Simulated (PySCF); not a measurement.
Gas-phase reaction: 2 AlCl + AlF3 + 4 Cl ⇌ 3 AlCl2F

Energies from PySCF, thermal terms from the rigid-rotor harmonic-oscillator model, ideal gas at 1 bar. 'Table' is the NASA 1993 thermochemical table (part measured, part estimated). After a fit of one offset per element over all species, the range-separated, M06-2X, PBE0/def2-QZVP and CCSD(T)/def2-TZVPP enthalpies, where run, lie to one side of the table for AlCl (-22 kJ/mol): a fault of the table's entry, another state or a shared error of the levels is possible; this was not checked at source. † marks an energy on the PBE0/def2-TZVP geometry and frequencies; other levels use their own. MP2 and CCSD(T) freeze the core. 6-31G* has spherical d functions here. Open shells (unrestricted): Cl (multiplicity 2, electronic degeneracy 6); the rest are closed-shell singlets. Spin-orbit splitting is ignored; it lowers the true energy and changes the entropy of Cl. B3LYP is the form with VWN-RPA correlation. MP2 isn't extrapolated to the basis-set limit; its ΔH°(298 K) is -1537.1 kJ in def2-SVP and -1613.9 kJ in def2-TZVPP. CCSD(T) isn't extrapolated to the basis-set limit; its ΔH°(298 K) is -1449.7 kJ in def2-SVP and -1515.3 kJ in def2-TZVPP. The harmonic model lacks anharmonicity and excited electronic states, which grow with temperature; levels with a mode under 35 cm⁻¹ are left out. The table's entry may be an old estimate for AlCl, AlF3, AlCl2F (not checked at source).

```json
[
 {"level": "table", "ΔH°(298 K), kJ": "-1545.3", "minus table": "-", "ΔG°(1800 K), kJ": "-709.4"},
 {"level": "B3LYP/def2-TZVP†", "ΔH°(298 K), kJ": "-1479.6", "minus table": "65.7", "ΔG°(1800 K), kJ": "-628.1"},
 {"level": "BLYP/def2-TZVP†", "ΔH°(298 K), kJ": "-1445.4", "minus table": "99.9", "ΔG°(1800 K), kJ": "-593.9"},
 {"level": "CCSD(T)/def2-SVP†", "ΔH°(298 K), kJ": "-1449.7", "minus table": "95.6", "ΔG°(1800 K), kJ": "-598.2"},
 {"level": "HF/6-31G*", "ΔH°(298 K), kJ": "-1210.8", "minus table": "334.5", "ΔG°(1800 K), kJ": "-351.2"},
 {"level": "MP2/def2-SVP†", "ΔH°(298 K), kJ": "-1537.1", "minus table": "8.2", "ΔG°(1800 K), kJ": "-685.6"},
 {"level": "PBE0/def2-QZVP†", "ΔH°(298 K), kJ": "-1555.0", "minus table": "-9.7", "ΔG°(1800 K), kJ": "-703.4"},
 {"level": "PBE0/def2-TZVP", "ΔH°(298 K), kJ": "-1553.4", "minus table": "-8.1", "ΔG°(1800 K), kJ": "-701.9"},
 {"level": "r2SCAN/def2-TZVP†", "ΔH°(298 K), kJ": "-1617.5", "minus table": "-72.2", "ΔG°(1800 K), kJ": "-765.9"},
 {"level": "LDA/def2-TZVP†", "ΔH°(298 K), kJ": "-1743.0", "minus table": "-197.7", "ΔG°(1800 K), kJ": "-891.5"}
]
```
